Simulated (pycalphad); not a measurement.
## Freezing of Al-Zn-Sn alloys with rising Sn

All values are pycalphad results on the COST 507 light-alloy database (1999) (1 atm), not direct measurements. The database dates from 1999; later assessments differ in places, in temperatures and in the compounds included. Phase fractions are per mole of atoms.

Scheil-Gulliver runs (no diffusion in the solid, steps of 2 K) beside full equilibrium.

```csv
alloy,liquidus (K),"Scheil, half solid (K)","Scheil, 80 % solid (K)","Scheil, invariant end (K)",liquid left at that end,equilibrium solidus (K)
Al-14.21Zn-15.53Sn (wt.%),885,859,808,471,0.05,471
Al-13.4Zn-21.96Sn (wt.%),___,___,___,471,___,471
Al-12.68Zn-27.73Sn (wt.%),870,841,757,471,0.10,471
```

Q: Some entries are withheld; supply them.

A: 
- Al-13.4Zn-21.96Sn (wt.%), liquidus (K): 877
- Al-13.4Zn-21.96Sn (wt.%), Scheil, half solid (K): 848
- Al-13.4Zn-21.96Sn (wt.%), Scheil, 80 % solid (K): 786
- Al-13.4Zn-21.96Sn (wt.%), liquid left at that end: 0.08
